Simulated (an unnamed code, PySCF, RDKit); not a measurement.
Constitutional and geometric isomers with formula C2H2Cl2. All species are isolated molecules in the gas phase. Strings in code marks are SMILES.

Quantity: electronic energy of isomers of C2H2Cl2 relative to `Cl/C=C\Cl`, in kcal/mol. The restricted reference of `C=C(Cl)Cl`, `Cl/C=C/Cl` and `Cl/C=C\Cl` is unstable towards unrestricted orbitals. Force-field values (RDKit) are differences of steric energies, which aren't made for comparing isomers with other bonds.

Level 1: frozen-core CCSD(T)/cc-pVTZ // r2SCAN-D4/def2-TZVP (unnamed code)
Level 2: PBE-D3(BJ)/def2-TZVP // r2SCAN-D4/def2-TZVP (PySCF)
Level 3: B3LYP/6-311+G** // r2SCAN-D4/def2-TZVP (PySCF)
Level 4: MMFF94, relaxed from the DFT geometry (RDKit)

| species | level 1 | level 2 | level 3 | level 4 |
|---|---|---|---|---|
| `Cl/C=C/Cl` | 0.28 | 0.67 | 0.22 | -2.66 |
| `C=C(Cl)Cl` | 1.10 | 1.21 | 1.47 | -8.36 |
